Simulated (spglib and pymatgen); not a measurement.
The cell below is in an arbitrary setting: basis, origin, orientation and order of atoms are not standard.

```yaml
crystal:
  lattice:
    - [-2.11221, -3.33294, 6.98676]
    - [2.11221, 3.33294, 6.98676]
    - [0.00000, 6.66589, 0.00000]
  atoms:
    - { symbol: Cu, position: [0.60349, 0.11770, 0.00704] }
    - { symbol: Cu, position: [0.60349, 0.11770, 0.38696] }
    - { symbol: Cu, position: [0.94221, 0.45642, 0.00704] }
    - { symbol: Cu, position: [0.94221, 0.45642, 0.38696] }
    - { symbol: Ge, position: [0.77285, 0.28706, 0.88839] }
    - { symbol: Ge, position: [0.05640, 0.57061, 0.69700] }
    - { symbol: Ge, position: [0.77285, 0.28706, 0.50561] }
    - { symbol: Ge, position: [0.48930, 0.00351, 0.69700] }
    - { symbol: Y, position: [0.27285, 0.78706, 0.69700] }
    - { symbol: Y, position: [0.14339, 0.65760, 0.19700] }
    - { symbol: Y, position: [0.40231, 0.91652, 0.19700] }
```

Problem. Determine the space group and list the independent atoms.

Solution. Orthorhombic, point group mmm, Pearson symbol oI22; the primitive cell holds 11 atoms. Sites, in one of the equivalent choices of origin:

Space group Immm (No. 71); a = 4.224 Å, b = 6.666 Å, c = 13.974 Å, α = β = γ = 90.00°

```json
[
 {"atom": "Y", "site": "2d", "symmetry": "mmm", "x": "0.0000", "y": "0.5000", "z": "0.0000"},
 {"atom": "Y", "site": "4i", "symmetry": "mm2", "x": "0.0000", "y": "0.0000", "z": "0.1295"},
 {"atom": "Cu", "site": "8l", "symmetry": "m..", "x": "0.0000", "y": "0.1900", "z": "0.3306"},
 {"atom": "Ge", "site": "4j", "symmetry": "mm2", "x": "0.0000", "y": "0.5000", "z": "0.2165"},
 {"atom": "Ge", "site": "4h", "symmetry": "m2m", "x": "0.5000", "y": "0.1914", "z": "0.0000"}
]
```

Structure: Materials Project mp-1103265, relaxed with DFT. (spglib and pymatgen; tolerance 0.01 Å.)
